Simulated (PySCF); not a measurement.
Gas-phase reaction: 2 CH₃ + 2 CH → C₄H₈ (cyclic)

Method: PySCF energies (xtb for GFN2) plus ideal-gas RRHO corrections (1 bar). The comparison is the NASA 1993 polynomial table, which mixes measured and estimated data. † marks an energy on the PBE0/def2-TZVP geometry and frequencies; other levels use their own. 6-31G* has spherical d functions here. Open shells (unrestricted): CH₃ (multiplicity 2), CH (multiplicity 2, electronic degeneracy 4); the rest are closed-shell singlets. GFN2 has no spin-polarisation term. Spin-orbit splitting is ignored; it lowers the true energy and changes the entropy of CH. B3LYP is the form with VWN-RPA correlation. The harmonic model lacks anharmonicity and excited electronic states, which grow with temperature; levels with a mode under 35 cm⁻¹ are left out. The table's entry may be an old estimate for CH, C₄H₈ (cyclic) (not checked at source). Warning, spin contamination: CH (BLYP/def2-TZVP†, M06-2X/def2-TZVP†, PBE/def2-TZVP†, PBE0/def2-SVP†, r2SCAN/def2-TZVP†).

| level | ΔH°(298 K), kJ | minus table | ΔG°(2500 K), kJ |
|---|---|---|---|
| table | -1460.1 | - | -196.7 |
| B3LYP/6-31G* | -1446.2 | 13.9 | -173.6 |
| BLYP/def2-TZVP† | -1373.8 | 86.3 | -107.1 |
| GFN2-xTB | -1855.4 | -395.3 | -599.2 |
| M06-2X/def2-TZVP† | -1472.8 | -12.7 | -206.1 |
| PBE/def2-TZVP† | -1508.3 | -48.2 | -241.7 |
| PBE0/def2-SVP† | -1538.5 | -78.4 | -271.8 |
| r2SCAN/def2-TZVP† | -1438.6 | 21.5 | -171.9 |
